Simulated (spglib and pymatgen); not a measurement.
A powder of K₃ZnH₅ is tetragonal.

Simulated powder pattern, Cu Kα, λ = 1.54184 Å (kinematic, ideal powder, no thermal factors, no anomalous dispersion; the 18 strongest lines at most, above 1 %, up to 2θ = 90°):

| 2θ (°) | I/Imax (%) |
|---|---|
| 16.79 | 15 |
| 23.83 | 12 |
| 27.90 | 25 |
| 28.81 | 100 |
| 32.22 | 26 |
| 33.96 | 26 |
| 36.22 | 15 |
| 37.72 | 11 |
| 40.47 | 5.7 |
| 41.55 | 12 |
| 47.51 | 19 |
| 51.10 | 6.7 |
| 51.65 | 10 |
| 54.99 | 8.3 |
| 55.38 | 14 |
| 57.64 | 9.7 |
| 65.19 | 9.5 |
| 83.75 | 7.1 |

Task: Assign Miller indices and find the cell.

Result: Centring I, a = b = 7.4675 Å, c = 11.1121 Å, α = β = γ = 90.00°. Lines: 16.79° (110), 23.83° (200), 27.90° (211), 28.81° (202), 32.22° (004), 33.96° (220), 36.22° (213), 37.72° (222), 40.47° (204), 41.55° (312), 47.51° (224), 51.10° (411), 51.65° (402), 54.99° (420), 55.38° (206), 57.64° (422), 65.19° (424), 83.75° (622). The structure behind the pattern has space group I4/mcm (No. 140); the lines alone need not fix it.

Coordinates from mp-643270 of the Materials Project (computed, not measured). (spglib and pymatgen; tolerance 0.01 Å.)
